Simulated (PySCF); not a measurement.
Gas-phase reaction: NH₃ + H₂SiNH = SiH₂(NH₂)₂

Computed with PySCF (xtb for GFN2) and rigid-rotor harmonic-oscillator thermochemistry at 1 bar. † marks an energy on the PBE0/def2-TZVP geometry and frequencies; other levels use their own. MP2 freezes the core. All species are closed-shell singlets. H₂SiNH, SiH₂(NH₂)₂: computed as isolated molecules; such fragments, hydroxides, amides, oligomers or adducts are transient or little studied in the gas. MP2 isn't extrapolated to the basis-set limit.

| level | ΔH°(298 K), kJ |
|---|---|
| GFN2-xTB | ___ |
| M06-2X/def2-TZVP† | ___ |
| MP2/def2-SVP† | -264 |
| MP2/def2-TZVPP† | -272 |
| PBE/def2-SVP | ___ |
| PBE0/def2-SVP† | -282 |
| ωB97M-V/def2-TZVP† | -279 |

Task: Fill in the missing entries.

Result: 
- GFN2-xTB, ΔH°(298 K), kJ: -161
- M06-2X/def2-TZVP†, ΔH°(298 K), kJ: -290
- PBE/def2-SVP, ΔH°(298 K), kJ: -256
